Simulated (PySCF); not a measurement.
Gas-phase reaction: 3 MoOF4 + 3 F2 ⇌ 3 MoF6 + O3

Computed with PySCF and rigid-rotor harmonic-oscillator thermochemistry at 1 bar. † marks an energy on the PBE0/def2-TZVP geometry and frequencies. MP2 freezes the core. All species are closed-shell singlets. Mo: scalar-relativistic def2 core potential, no spin-orbit coupling. MP2 isn't extrapolated to the basis-set limit; its ΔH°(298 K) is -523.0 kJ in def2-SVP and -554.0 kJ in def2-TZVPP. The harmonic model lacks anharmonicity and excited electronic states, which grow with temperature; levels with a mode under 35 cm⁻¹ are left out. Strong static correlation: O3. Soft modes under 120 cm⁻¹ make the harmonic entropy rough for MoOF4, MoF6.

ΔH° and ΔS° at 298 K: M06-2X/def2-TZVP† -575 kJ, -325 J/K; MP2/def2-SVP† -523 kJ, -325 J/K; MP2/def2-TZVPP† -554 kJ, -325 J/K.

### Question
With the heat capacities included, give log10 K (1 bar) at 500, 800, 1000, 1200, 1800 K from M06-2X/def2-TZVP†, MP2/def2-SVP†, MP2/def2-TZVPP†.

### Answer
```json
[
 {"T (K)": "500", "M06-2X/def2-TZVP†": "43.2", "MP2/def2-SVP†": "37.8", "MP2/def2-TZVPP†": "41.0"},
 {"T (K)": "800", "M06-2X/def2-TZVP†": "20.9", "MP2/def2-SVP†": "17.5", "MP2/def2-TZVPP†": "19.5"},
 {"T (K)": "1000", "M06-2X/def2-TZVP†": "13.5", "MP2/def2-SVP†": "10.8", "MP2/def2-TZVPP†": "12.4"},
 {"T (K)": "1200", "M06-2X/def2-TZVP†": "8.6", "MP2/def2-SVP†": "6.4", "MP2/def2-TZVPP†": "7.7"},
 {"T (K)": "1800", "M06-2X/def2-TZVP†": "0.6", "MP2/def2-SVP†": "-0.9", "MP2/def2-TZVPP†": "0.0"}
]
```
